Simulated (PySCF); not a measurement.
Gas-phase reaction: Ag2 + Cl2 → 2 AgCl

Method: PySCF energies plus ideal-gas RRHO corrections (1 bar). † marks an energy on the PBE0/def2-TZVP geometry and frequencies. MP2 freezes the core. All species are closed-shell singlets. B3LYP is the form with VWN-RPA correlation. Ag: scalar-relativistic def2 core potential, no spin-orbit coupling. MP2 isn't extrapolated to the basis-set limit.

B3LYP/def2-TZVP† gives ΔH°(298 K) = -183 kJ.

Question: What do ωB97M-V/def2-TZVP†, MP2/def2-SVP†, BLYP/def2-TZVP† give?

Answer: ωB97M-V/def2-TZVP†: -228 kJ; MP2/def2-SVP†: -228 kJ; BLYP/def2-TZVP†: -159 kJ. For scale, ΔH°(298 K) is -183 kJ at this level, -228 kJ at ωB97M-V/def2-TZVP†, and runs from -294 to -76 kJ over the 18 levels computed.
